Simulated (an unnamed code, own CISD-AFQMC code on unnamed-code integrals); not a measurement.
CS, SMILES `[C-]#[S+]` (lower singlet) (charge 0, multiplicity 1). This singlet lies 2.98 eV below the relaxed triplet at the level frozen-core full CI/6-31g // B3LYP-D3(BJ)/def2-TZVP (unnamed code).

Cartesian coordinates (Å):
SMILES: [C-]#[S+]
```xyz
2

C      0.7659     0.0000     0.0000
S     -0.7659     0.0000     0.0000
```
Charge 0, spin multiplicity 1.

Frozen-core correlation energies in cc-pVDZ at a geometry from B3LYP-D3(BJ)/def2-TZVP, on an HF energy of -435.32974 Ha (<S^2> = 0.00). Wave-function levels are from the unnamed code, the walk from an own CISD-AFQMC code on the unnamed code integrals (time step 0.005/Ha, trial state from CCSD amplitudes, largest double 0.10).

```csv
level,correlation energy (mHa)
MP2,-243.0
CCSD,-260.2
CCSD(T),-274.3
CCSDTQ,-276.0
```

What correlation energy does phaseless AFQMC give, and where does it lie among these levels?

-275.0 ± 0.4 mHa (one standard error). AFQMC minus each level: MP2 -31.9 mHa, CCSD -14.8 mHa, CCSD(T) -0.6 mHa, CCSDTQ +1.1 mHa.
